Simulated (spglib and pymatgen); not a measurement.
# SrSi$_{3}$Ni in I4mm

Space group I4mm (No. 107); a = 4.1723 Å, b = 4.1723 Å, c = 9.7816 Å, α = 90.00°, β = 90.00°, γ = 90.00°

| atom | site | symmetry | x | y | z |
|---|---|---|---|---|---|
| Sr | 2a | 4mm | 0.0000 | 0.0000 | 0.5989 |
| Si | 2a | 4mm | 0.0000 | 0.0000 | 0.0021 |
| Si | 4b | 2mm. | 0.0000 | 0.5000 | 0.3500 |
| Ni | 2a | 4mm | 0.0000 | 0.0000 | 0.2448 |

The cell is strained by +3 % along [001]; perpendicular directions and fractional coordinates are kept.

### Question
Give the symmetry of the changed crystal and its independent sites.

### Answer
Tetragonal, point group 4mm (order 8, from 8), Pearson symbol tI10. (No energy is implied.) Sites in one of the equivalent settings:

Space group I4mm (No. 107); a = 4.1723 Å, b = 4.1723 Å, c = 10.0750 Å, α = 90.00°, β = 90.00°, γ = 90.00°

```
atom  site  symmetry       x       y       z
----  ----  --------  ------  ------  ------
Sr      2a       4mm  0.0000  0.0000  0.5989
Si      2a       4mm  0.0000  0.0000  0.0021
Si      4b      2mm.  0.0000  0.5000  0.3500
Ni      2a       4mm  0.0000  0.0000  0.2448
```

The structure is the DFT-relaxed one (GGA, GGA+U or r2SCAN) of Materials Project entry mp-1069139. (spglib and pymatgen; tolerance 0.01 Å.)
